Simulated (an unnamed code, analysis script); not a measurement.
# CrI2: energy against the total moment, part 2 of 2

Is CrI2 magnetic, nearly magnetic or plainly paramagnetic? E(M) and M(B) tell.

unnamed code; PBE with U = 1.75 eV on Cr d, PAW set soft_2.

So far. Step 2 (Two spin channels first): The run ends ferromagnetic, with a net moment of 4 μB a cell. With one Cr atom carrying the moment, parallel order of its images is forced by the cell, not found. Step 3 (Without spin): The free collinear run lies 3009 meV below it.

**4. Total moment fixed at 0.578 μB**

Level of this step: unnamed-code DFT, collinear, total moment fixed by two Fermi levels; PBE+U, PAW default (unnamed code).

Two Fermi levels, one a spin, hold the total moment exactly, which reaches states that a free run would leave.

The input, input.yaml:

```yaml
crystal:
  lattice:
    - [3.935452, -1.973483, 0.0]
    - [3.935452, 1.973483, 0.0]
    - [-3.472495, 0.0, 7.313896]
  atoms:
    - { symbol: Cr, position: [0.0, 0.0, 0.0], spin: 0.578 }
    - { symbol: I, position: [0.276363, 0.276363, 0.776738] }
    - { symbol: I, position: [0.723637, 0.723637, 0.223262] }
magnetization:
  spin_polarized: true
  initial_magnetization: 0.578
  spin_locking: { lock_magnetization: hard }
kpoints:
  mp_grid: { grid: [6, 6, 3] }
hamiltonian:
  xc: pbe
  hubbard: { sites: [{ species: Cr, l: d, u_eff: 1.75 }] }
scf:
  occupations: { method: gaussian, width: 0.02 }
  max_iter: 120
  convergence: { dr2_threshold: 1.0e-08 }
basis:
  ecutwfc: 420.0
```

Run with:

```
$ dft run input.yaml --threads 1 --pin off --max-ram 2048MiB --backend cpu --events-out ev --progress --plain --runs-dir out
```

Numbers of over 12 decimals in the logs are rounded to 6 here.

Output:

```text
Cr: projections on atomic orbitals take those of the free atom [Ne] 3s2 3p6 3d5 4s1, of charge +0.00 (hamiltonian.pseudopotentials.projection_atoms); the dataset's partial waves leave at most 7.0e-7 of an orbital's norm unspanned inside its sphere
I: projections on atomic orbitals take those of the free atom [Kr] 4d10 5s2 5p5, of charge +0.00 (hamiltonian.pseudopotentials.projection_atoms); the dataset's partial waves leave at most 9.4e-6 of an orbital's norm unspanned inside its sphere
Engine: dft, aarch64-unknown-linux-gnu
Pseudopotentials: kind: paw
Pseudopotential: Cr, paw, valence charge 14, recommended cutoff 420 eV (normal), Cr.paw
Pseudopotential: I, paw, valence charge 17, recommended cutoff 420 eV (normal), I.paw
Functional definition: PBE
  parameter kappa = 0.804
  parameter beta = 0.066725
  exchange = pbe_x(kappa = kappa, mu = beta*pi^2/3)
  correlation = pbe_c(beta = beta)
Crystal: 3 atoms, lattice volume = 113.607 Å³
Basis set: ecut = 420 eV, 2221 PW (Γ)
Bands: 30, of which v1, the nominal top of the filled ones, is band 24 counted from 1 (23 counted from 0)
Symmetry: 4 space group operations
Space group: C2/m (ITA 12), of the structure as read, at distance tolerance 4.8e-5 Å
Magnetic group: BNS 12.58 (UNI 65), of the structure as read, at distance tolerance 4.8e-5 Å
k-points: 34 of 108
Non-local potential: Cr, projectors of the file, l = 0: 3, l = 1: 2, l = 2: 3, l = 3: 1
Non-local potential: I, projectors of the file, l = 0: 2, l = 1: 2, l = 2: 2, l = 3: 2
PAW form: soft (Blöchl's): semilocal exchange-correlation on the pseudo side does not see the compensation charge
PAW one-centre angular grid: Cr, 590 points (default); XC on 64 Gauss nodes
PAW one-centre angular grid: I, 590 points (default); XC on 64 Gauss nodes
Initial density: superposition of atomic densities (chi_scale 0.1, normalization cell, long waves kept (reshape's long-wave potential 0.13 eV rms))
Starting moments: Σ|m| = 0.578 μB on 1 of 3 sites
Initial wavefunctions: pseudopotential atomic-orbital guess
Functional: x = pbe(κ = 0.804, μ = 0.219515), c = pbe(β = 0.066725)
SCF iter   1: F=—  HF=-18401.203107 eV  |F-HF|=—  |Δ(HF+E_count)|=         —  Δρ=3.26e-2 (↑3.26e-2 ↓2.46e-2)  dr2=9.44e0  dr2_m=3.18e-2  M=0.578 μB ∫|m|=0.931 μB  β_m=0.30  ethr=3.10e-3  ⟨swp⟩=7.6  Hψ=9310  notcnv=0
preconditioner: auto → none  [metal: Δε(μ)=0.009 eV  Ē_g=7.067 eV  σ=0.020 eV  W_gap=0.24  n_scr=28 (ndim 8)  ℏωp=15.6 eV  f_vac=0.179  D(μ)=11.34/eV (n_scr^D=138)  sad-step TF]
SCF iter   2: F=—  HF=-18400.629444 eV  |F-HF|=—  |Δ(HF+E_count)|=   5.74e-1  Δρ=2.05e-2 (↑2.05e-2 ↓1.76e-2)  dr2=1.77e0  dr2_m=3.96e-2  M=0.578 μB ∫|m|=0.824 μB  β_m=0.30  ethr=3.10e-3  ⟨swp⟩=3.0  Hψ=3291  notcnv=0  defer=73
[...]
SCF iter   7: F=—  HF=-18401.733025 eV  |F-HF|=—  |Δ(HF+E_count)|=   2.28e-1  Δρ=5.05e-3 (↑5.05e-3 ↓4.68e-3)  dr2=3.65e-2  dr2_m=1.06e-2  M=0.578 μB ∫|m|=1.332 μB  β_m=0.88  ethr=1.03e-4  ⟨swp⟩=3.0  Hψ=4847  notcnv=0  defer=84
SCF iter   8: F=—  HF=-18401.796162 eV  |F-HF|=—  |Δ(HF+E_count)|=   6.31e-2  Δρ=3.12e-3 (↑3.12e-3 ↓3.11e-3)  dr2=2.34e-2  dr2_m=4.50e-3  M=0.578 μB ∫|m|=1.357 μB  β_m=0.92  ethr=7.61e-5  ⟨swp⟩=3.0  Hψ=3878  notcnv=0  defer=84
SCF iter   9: F=—  HF=-18401.820058 eV  |F-HF|=—  |Δ(HF+E_count)|=   2.39e-2  Δρ=2.40e-3 (↑2.40e-3 ↓2.21e-3)  dr2=9.06e-3  dr2_m=3.80e-3  M=0.578 μB ∫|m|=1.371 μB  β_m=0.96  ethr=4.87e-5  ⟨swp⟩=3.1  Hψ=4120  notcnv=0  defer=84
SCF iter  10: F=—  HF=-18401.852252 eV  |F-HF|=—  |Δ(HF+E_count)|=   3.22e-2  Δρ=3.01e-3 (↑3.01e-3 ↓2.20e-3)  dr2=3.25e-2  dr2_m=1.60e-3  M=0.578 μB ∫|m|=1.399 μB  β_m=0.85  ethr=1.89e-5  ⟨swp⟩=3.0  Hψ=4306  notcnv=0  defer=84
[...]
SCF 1 converged in 52 iterations: F = -18401.903249 eV  dr2 = 1.79e-9
[...]
Symmetry: 2 space group operations
k-points: 56 of 108
[...]
Starting moments: Σ|m| = 0.578 μB on 1 of 3 sites; this step starts from the density that it was given
[...]
SCF converged after 52 iterations
Stability checked in part: among states of this total moment the steps that led to this state did not find it unstable. No probe was made; neither looks for a lower state of another moment (fixed_total_moment; see scf.lower_state_search)
Magnetization: 0.5780 μB (24.2890 up, 23.7110 down)
Absolute magnetization: 1.9546 μB (∫|ρ↑−ρ↓|, with the PAW one-centre terms)
Spin contamination: 1.6681 ħ² per cell (⟨S²⟩ above its minimum at these occupations)
Per-site moments (μB) at R_I (Å): [(0.508687, 1.132023), (0.00586892, 1.132023), (0.00586892, 1.132023)]
Free energy (F): -18401.903249 eV
Harris-Foulkes:  -18401.903249 eV  (|F-HF|=1.13e-9)
Internal energy: -18401.902185 eV  (E = F + TS)
E sigma→0 (E₀):  -18401.902717 eV
Entropy (-TS):   -0.001064 eV (-0.355 meV/atom)
Fermi energy:    6.188407 (↑ 6.798375, ↓ 5.578439) eV
--- Per-component energies (eV) ---
  E_band       = -1114.910931
  E_kinetic    = 717.073609
  E_local      = -7083.120651  (includes V_loc(G=0)·N_el)
  E_nonlocal   = -96.575055
  E_hartree    = 3428.967903
  E_xc         = -391.724630
  E_vxc        = -429.669819  (∫ρ·V_xc dr)
  E_hubbard    = 0.775004  (on-site DFT+U / exact-exchange correction)
  E_vhub       = -2.683117  (the Hubbard potential's part of the band-sum identity)
  E_paw        = -10831.423111  (= ΣΔE_a)
  E_vpaw       = -1077.872553  (= ΣTr[D̂ρ^β])
  E_aug_tail   = 0.000313  (compensation charges beyond the density's cutoff)
  E_ewald      = -4145.875565
  E_smearing   = -0.001064  (= −TS)
  E_closure    = 0.000000  (closes the sum)
  Σ components = -18401.903249   (vs F -18401.903249, Δ=0.00e0)
Occupation matrices written to <dir>
Error: SIGTERM received: cancelled ahead of the end of the searches for a lower state and the checks behind the self-consistent cycle: the result that stood is reported, with what was made of it, and may lie above the state on which the run would have ended. Run again (if it sets checkpoint.write, name a new directory there), the deck makes the searches and checks
```

Run time: 5.8 min. Hardware: 1 thread of Arm Neoverse V2, shared host; peak memory 1.1 GiB.

The run was cut off at the time left to it in the session, and no result is taken from it.

**5. Total moment fixed at 1.156 μB**

input.yaml, the sections that differ from step 4:

```yaml
crystal:
  lattice:
    - [3.935452, -1.973483, 0.0]
    - [3.935452, 1.973483, 0.0]
    - [-3.472495, 0.0, 7.313896]
  atoms:
    - { symbol: Cr, position: [0.0, 0.0, 0.0], spin: 1.156 }
    - { symbol: I, position: [0.276363, 0.276363, 0.776738] }
    - { symbol: I, position: [0.723637, 0.723637, 0.223262] }
magnetization:
  spin_polarized: true
  initial_magnetization: 1.156
  spin_locking: { lock_magnetization: hard }
# kpoints, hamiltonian, scf, basis: as in step 4
```

Output:

```text
Cr: projections on atomic orbitals take those of the free atom [Ne] 3s2 3p6 3d5 4s1, of charge +0.00 (hamiltonian.pseudopotentials.projection_atoms); the dataset's partial waves leave at most 7.0e-7 of an orbital's norm unspanned inside its sphere
I: projections on atomic orbitals take those of the free atom [Kr] 4d10 5s2 5p5, of charge +0.00 (hamiltonian.pseudopotentials.projection_atoms); the dataset's partial waves leave at most 9.4e-6 of an orbital's norm unspanned inside its sphere
Engine: dft, aarch64-unknown-linux-gnu
Pseudopotentials: kind: paw
[...]
SCF iter  74: F=-18401.880189 eV  HF=-18401.880189 eV  |F-HF|=4.22e-10  |Δ(HF+E_count)|=    0.00e0  Δρ=4.08e-7 (↑4.06e-7 ↓4.08e-7)  dr2=6.01e-10  dr2_m=6.52e-11  M=1.156 μB ∫|m|=1.953 μB  ethr=1.22e-12  ⟨swp⟩=2.0  Hψ=6784  notcnv=0
SCF 1 converged in 74 iterations: F = -18401.880189 eV  dr2 = 6.01e-10
[...]
Symmetry: 2 space group operations
k-points: 56 of 108
[...]
Starting moments: Σ|m| = 1.156 μB on 1 of 3 sites; this step starts from the density that it was given
[...]
```

It took 5.9 min on 1 thread; peak memory 1.1 GiB.

The run was cut off at the time left to it in the session, and no result is taken from it.

[Logs and program files are shortened in this print: banners, set-up blocks, solver, clock and traceback lines can be left out without a mark of their own.]

[Logs are printed without paths, hosts, clocks, repeated set-up lines and the standing remarks that a program may print on its own settings, such as how far it seeks lower states.]

[Hosts, paths, dates, database ids (printed as entryN), source tags and the programs' standing remarks are cut or masked in the printed files.]
